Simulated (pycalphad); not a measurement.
An equivalent pycalphad script:

```python
from pycalphad import Database, equilibrium, calculate, variables as v
import numpy as np
db = Database('COST507.tdb')
comps = ['AL', 'SN', 'VA']
phases = ['BCT_A5', 'FCC_A1', 'LIQUID']
eq = equilibrium(db, comps, phases, {v.X('SN'): 0.363, v.T: np.arange(1600, 349, -50), v.P: 101325, v.N: 1}, output=['HM', 'SM'])
```

CALPHAD calculation (pycalphad, COST 507 light-alloy database (1999)), 1 atm. The data set is of 1999 and partly superseded. Amounts are mole fractions of atoms.

Results at three of the temperatures:

```
T = 1550.00 K, P = 101325 Pa, N = 1 mol of atoms
G = -109512 J/mol, H = 50448 J/mol, S = 103.20 J/(mol K)  (SER reference)
chemical potentials (J/mol): Al -91388, Sn -141316
phase             fraction      x(Al)      x(Sn)
LIQUID              1.0000     0.6370     0.3630
```

```
T = 700.00 K, P = 101325 Pa, N = 1 mol of atoms
G = -32131 J/mol, H = 15117 J/mol, S = 67.50 J/(mol K)  (SER reference)
chemical potentials (J/mol): Al -24876, Sn -44862
phase             fraction      x(Al)      x(Sn)
FCC_A1              0.5750     0.9993   0.000687
LIQUID              0.4250     0.1469     0.8531
```

```
T = 450.00 K, P = 101325 Pa, N = 1 mol of atoms
G = -17349 J/mol, H = 4066 J/mol, S = 47.59 J/(mol K)  (SER reference)
chemical potentials (J/mol): Al -13571, Sn -23978
phase             fraction      x(Al)      x(Sn)
FCC_A1              0.6352     1.0000   9.57e-06
BCT_A5              0.3648     0.0050     0.9950
```

Changes of the phase set, refined by bisection:

| T (K) | phases above | phases below |
|---|---|---|
| 859.5 | liquid | fcc + liquid |
| 502 ± 1 | fcc + liquid | bct (Sn) + fcc |

FCC_A1 is fcc; BCT_A5 is bct (Sn).
